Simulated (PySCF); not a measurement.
Gas-phase reaction: Si2O2 + 2 N → 2 SiN + O2

Method: PySCF energies (xtb for GFN2) plus ideal-gas RRHO corrections (1 bar). † marks an energy on the PBE0/def2-TZVP geometry and frequencies; other levels use their own. 6-31G* has spherical d functions here. Open shells (unrestricted): N (multiplicity 4), SiN (multiplicity 2), O2 (multiplicity 3); the rest are closed-shell singlets. GFN2 has no spin-polarisation term. B3LYP is the form with VWN-RPA correlation. Si2O2: computed as isolated molecules; such fragments, hydroxides, amides, oligomers or adducts are transient or little studied in the gas.

```
level               ΔH°(298 K), kJ
------------------  --------------
B3LYP/6-31G*                   344
B3LYP/def2-TZVP†               361
BLYP/def2-TZVP†                  …
GFN2-xTB                         …
M06-2X/def2-TZVP†              468
PBE0/def2-SVP†                 359
PBE0/def2-TZVP                   …
r2SCAN/def2-TZVP†                …
LDA/def2-TZVP†                 263
ωB97M-V/def2-TZVP†             449
ωB97X-V/def2-TZVP†             430
```

### Question
What belongs in the gaps?

### Answer

- BLYP/def2-TZVP†, ΔH°(298 K), kJ: 250
- GFN2-xTB, ΔH°(298 K), kJ: -277
- PBE0/def2-TZVP, ΔH°(298 K), kJ: 397
- r2SCAN/def2-TZVP†, ΔH°(298 K), kJ: 382
